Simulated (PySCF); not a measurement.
Gas-phase reaction: AlH + HCl ⇌ AlCl + H2

Energies from PySCF, thermal terms from the rigid-rotor harmonic-oscillator model, ideal gas at 1 bar. 'Table' is the NASA 1993 thermochemical table (part measured, part estimated). After a fit of one offset per element over all species, the range-separated, M06-2X, PBE0/def2-QZVP and CCSD(T)/def2-TZVPP enthalpies, where run, lie to one side of the table for AlH (-36 kJ/mol), AlCl (-22 kJ/mol): a fault of the table's entry, another state or a shared error of the levels is possible; this was not checked at source. † marks an energy on the PBE0/def2-TZVP geometry and frequencies; other levels use their own. CCSD(T) freezes the core. 6-31G* has spherical d functions here. All species are closed-shell singlets. B3LYP is the form with VWN-RPA correlation. CCSD(T) isn't extrapolated to the basis-set limit; its ΔH°(298 K) is -196.1 kJ in def2-SVP and -201.3 kJ in def2-TZVPP. The harmonic model lacks anharmonicity and excited electronic states, which grow with temperature; levels with a mode under 35 cm⁻¹ are left out. The table's entry may be an old estimate for AlH, AlCl (not checked at source).

ΔH° and ΔS° at 298 K: table -219 kJ, -16 J/K; B3LYP/6-31G* -218 kJ, -16 J/K; BLYP/def2-TZVP† -210 kJ, -16 J/K; CCSD(T)/def2-TZVPP† -201 kJ, -16 J/K; HF/6-31G* -204 kJ, -16 J/K.

**Question.** With the heat capacities included, give log10 K at 500, 800, 1400, 1600, 2500 K for each.

**Answer.** 
```
T (K)  table  B3LYP/6-31G*  BLYP/def2-TZVP†  CCSD(T)/def2-TZVPP†  HF/6-31G*
-----  -----  ------------  ---------------  -------------------  ---------
500     22.0          22.0             21.1                 20.2       20.5
800     13.5          13.5             13.0                 12.4       12.6
1400     7.5           7.5              7.2                  6.8        7.0
1600     6.5           6.5              6.2                  5.9        6.0
2500     3.9           3.9              3.8                  3.6        3.7
```
Ten kJ in ΔG° is worth 1.04 decades in K at 500 K and 0.21 at 2500 K. Holding ΔH° and ΔS° at their 298 K values would give 3.7 (table), 3.7 (B3LYP/6-31G*), 3.5 (BLYP/def2-TZVP†) at 2500 K.
